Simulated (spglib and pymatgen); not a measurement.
TmH$_{2}$ structure problem

Space group Fm-3m (No. 225); a = b = c = 5.059 Å, α = β = γ = 90.00°

| atom | site | symmetry | x | y | z |
|---|---|---|---|---|---|
| Tm | 4a | m-3m | 0.0000 | 0.0000 | 0.0000 |
| H | 8c | -43m | 0.2500 | 0.2500 | 0.2500 |

Question: Which lines does a powder of this crystal give with Cu Kα1 radiation (λ = 1.54056 Å)?

Answer: Simulated powder pattern, Cu Kα1, λ = 1.54056 Å (kinematic, ideal powder, no thermal factors, no anomalous dispersion; the 30 strongest lines at most, above 1 %, up to 2θ = 90°):

| 2θ (°) | d (Å) | I/Imax (%) | hkl |
|---|---|---|---|
| 30.59 | 2.921 | 100 | (111) |
| 35.46 | 2.529 | 49 | (200) |
| 51.02 | 1.788 | 38 | (220) |
| 60.67 | 1.525 | 44 | (311) |
| 63.67 | 1.460 | 12 | (222) |
| 75.05 | 1.265 | 6.0 | (400) |
| 83.17 | 1.160 | 18 | (331) |
| 85.84 | 1.131 | 17 | (420) |

Structure: Materials Project mp-24727, relaxed with DFT. By spglib and pymatgen, symprec 0.01 Å.
